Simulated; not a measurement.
Reaction: SiClF3 (chloro(trifluoro)silane, SMILES F[Si](F)(F)Cl) → SiF3 (SMILES F[Si](F)F, doublet) + Cl (doublet) (the Cl-Si bond breaks)
Each species at its own B3LYP-D3(BJ)/def2-TZVP minimum.

Total energies in hartree. Radicals and triplets start from unrestricted determinants; spin-orbit coupling is neglected. Correlated methods leave the cores frozen. No relativity.

| species | HF/cc-pV(T+d)Z | CCSD(T)/cc-pV(T+d)Z | HF/cc-pV(Q+d)Z | CCSD(T)/cc-pV(Q+d)Z | CCSD(T)/cc-pV(D+d)Z | CCSDT(Q)/cc-pV(D+d)Z |
|---|---|---|---|---|---|---|
| 1: SiClF3 (chloro(trifluoro)silane, SMILES [Si](F)(F)(F)Cl) | -1047.18044 | -1048.27601 | -1047.21813 | -1048.41459 | -1047.83024 | -1047.83271 |
| 2: SiF3 (SMILES F[Si](F)F, doublet) | -587.54784 | -588.41650 | -587.58229 | -588.53019 | -588.05106 | -588.05313 |
| 3: Cl (doublet) | -459.48556 | -459.67356 | -459.48916 | -459.69449 | -459.60403 | -459.60445 |

### Question
Work out the bond dissociation energy (electronic) in kcal/mol: take Hartree-Fock from cc-pV(Q+d)Z, extrapolate the CCSD(T) correlation energy as X^-3 (X = 3, 4), and add CCSDT(Q) - CCSD(T) in cc-pV(D+d)Z. 1 hartree = 627.51 kcal/mol.

### Answer

Species 1: correlation (64·(-1.19646) - 27·(-1.09557))/37 = -1.27008; step -0.00247; E1 = -1047.21813 + (-1.27008) + (-0.00247) = -1048.49068
Species 2: correlation (64·(-0.94790) - 27·(-0.86866))/37 = -1.00572; step -0.00207; E2 = -587.58229 + (-1.00572) + (-0.00207) = -588.59008
Species 3: correlation (64·(-0.20533) - 27·(-0.18800))/37 = -0.21798; step -0.00042; E3 = -459.48916 + (-0.21798) + (-0.00042) = -459.70756
-1·E1 +1·E2 +1·E3 = 0.19304 hartree = 121.1 kcal/mol.
